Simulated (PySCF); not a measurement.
Gas-phase reaction: BCl₃.NH₃ + BF₃ + B → NH₃ + 3 BClF

Energies from PySCF, thermal terms from the rigid-rotor harmonic-oscillator model, ideal gas at 1 bar. † marks an energy on the PBE0/def2-TZVP geometry and frequencies; other levels use their own. 6-31G* has spherical d functions here. Open shells (unrestricted): B (multiplicity 2), BClF (multiplicity 2); the rest are closed-shell singlets. Spin-orbit splitting is ignored; it lowers the true energy and changes the entropy of B. B3LYP is the form with VWN-RPA correlation. Adducts (BCl₃.NH₃) have no counterpoise correction, and HF, PBE, BLYP, B3LYP and PBE0 lack dispersion. BCl₃.NH₃: computed as isolated molecules; such fragments, hydroxides, amides, oligomers or adducts are transient or little studied in the gas.

HF/def2-TZVP† gives ΔH°(298 K) = 196 kJ.

Q: What do B3LYP/def2-TZVP†, M06-2X/def2-TZVP†, B3LYP/6-31G* give?

A: B3LYP/def2-TZVP†: 215 kJ; M06-2X/def2-TZVP†: 260 kJ; B3LYP/6-31G*: 253 kJ. For scale, ΔH°(298 K) is 196 kJ at this level, 292 kJ at ωB97M-V/def2-TZVP†, and runs from 63 to 302 kJ over the 20 levels computed.
